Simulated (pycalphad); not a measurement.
An equivalent pycalphad script:

```python
from pycalphad import Database, equilibrium, calculate, variables as v
import numpy as np
db = Database('COST507.tdb')
comps = ['CU', 'FE', 'VA']
phases = ['BCC_A2', 'FCC_A1', 'LIQUID']
eq = equilibrium(db, comps, phases, {v.X('FE'): 0.0046, v.T: np.arange(2050, 499, -50), v.P: 101325, v.N: 1}, output=['HM', 'SM'])
```

All values are pycalphad results on the COST 507 light-alloy database (1999) (1 atm), not direct measurements. The database dates from 1999; later assessments differ in places, in temperatures and in the compounds included. Phase fractions are per mole of atoms. Diffusion is slow at the low end, where real alloys seldom reach equilibrium.

Results at three of the temperatures:

```
T = 1800.00 K, P = 101325 Pa, N = 1 mol of atoms
G = -110697 J/mol, H = 56722 J/mol, S = 93.01 J/(mol K)  (SER reference)
chemical potentials (J/mol): Cu -110506, Fe -152115
phase             fraction      x(Cu)      x(Fe)
LIQUID              1.0000     0.9954     0.0046
```

```
T = 700.00 K, P = 101325 Pa, N = 1 mol of atoms
G = -28171 J/mol, H = 10491 J/mol, S = 55.23 J/(mol K)  (SER reference)
chemical potentials (J/mol): Cu -28188, Fe -24468
phase             fraction      x(Cu)      x(Fe)
FCC_A1              0.9956     0.9998   0.000206
BCC_A2              0.0044   0.000334     0.9997
```

```
T = 600.00 K, P = 101325 Pa, N = 1 mol of atoms
G = -22852 J/mol, H = 7778 J/mol, S = 51.05 J/(mol K)  (SER reference)
chemical potentials (J/mol): Cu -22868, Fe -19530
phase             fraction      x(Cu)      x(Fe)
FCC_A1              0.9954     1.0000   3.23e-05
BCC_A2              0.0046    7.7e-05     0.9999
```

Changes of the phase set, refined by bisection:

```tsv
T (K)	phases above	phases below
1359.9	liquid	fcc + liquid
1359.3	fcc + liquid	fcc
973.0	fcc	bcc + fcc
```

FCC_A1 is fcc; BCC_A2 is bcc.
